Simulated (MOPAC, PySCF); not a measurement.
[Zr(OH)4], neutral singlet in the gas phase. 

Cartesian coordinates (Å):
```xyz
9

Zr     0.1955     0.1227     0.0927
O      2.0125     0.2856     0.7490
H      2.9157     0.3696     1.0763
O      0.0593    -1.4356    -1.0528
H     -0.0058    -2.2106    -1.6229
O     -1.0184    -0.0693     1.5922
H     -1.6220    -0.1670     2.3379
O     -0.2715     1.7102    -0.9177
H     -0.5061     2.4994    -1.4197
```
Charge 0, spin multiplicity 1.

All levels are single points at this geometry (PBE-D3(BJ)/def2-SVP); Pople sets use spherical d functions. Orbital energies aren't observables, and empty levels follow the basis.

B3LYP/6-311+G** (LANL2DZ on Zr) in PySCF gives dipole (D) = 0.00.

Question: Estimate the dipole (D) from each of these levels: B3LYP-D3(BJ)/def2-TZVP in PySCF; PBE-D3(BJ)/def2-TZVP in PySCF; TPSSh-D3(BJ)/def2-TZVP in PySCF; B3LYP/6-31G* (LANL2DZ on Zr) in PySCF; M06-2X/6-31G* (LANL2DZ on Zr) in PySCF; SVWN5/6-31G* (LANL2DZ on Zr) in PySCF; HF/6-31G* (LANL2DZ on Zr) in PySCF; PM6 in MOPAC.

Answer: 
| level | dipole (D) |
|---|---|
| B3LYP-D3(BJ)/def2-TZVP in PySCF | 0.00 |
| PBE-D3(BJ)/def2-TZVP in PySCF | 0.00 |
| TPSSh-D3(BJ)/def2-TZVP in PySCF | 0.00 |
| B3LYP/6-31G* (LANL2DZ on Zr) in PySCF | 0.00 |
| M06-2X/6-31G* (LANL2DZ on Zr) in PySCF | 0.00 |
| SVWN5/6-31G* (LANL2DZ on Zr) in PySCF | 0.00 |
| HF/6-31G* (LANL2DZ on Zr) in PySCF | 0.00 |
| PM6 in MOPAC | 0.00 |
